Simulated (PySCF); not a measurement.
Gas-phase reaction: B2H6 + B ⇌ 3 BH2

Method: PySCF energies plus ideal-gas RRHO corrections (1 bar). † marks an energy on the PBE0/def2-TZVP geometry and frequencies; other levels use their own. CCSD(T) freezes the core. 6-31G* has spherical d functions here. Open shells (unrestricted): B (multiplicity 2), BH2 (multiplicity 2); the rest are closed-shell singlets. Spin-orbit splitting is ignored; it lowers the true energy and changes the entropy of B. CCSD(T) isn't extrapolated to the basis-set limit.

```csv
level,"ΔH°(298 K), kJ"
BLYP/def2-TZVP†,?
CCSD(T)/def2-TZVPP†,359
HF/6-31G*,181
HF/def2-TZVP†,185
M06-2X/def2-TZVP†,334
PBE/def2-SVP,?
PBE/def2-TZVP†,350
PBE0/def2-SVP†,341
PBE0/def2-TZVP,?
LDA/def2-TZVP†,?
ωB97M-V/def2-TZVP†,367
```

Task: Fill in the missing entries.

Result: 
- BLYP/def2-TZVP†, ΔH°(298 K), kJ: 314
- PBE/def2-SVP, ΔH°(298 K), kJ: 353
- PBE0/def2-TZVP, ΔH°(298 K), kJ: 341
- LDA/def2-TZVP†, ΔH°(298 K), kJ: 435
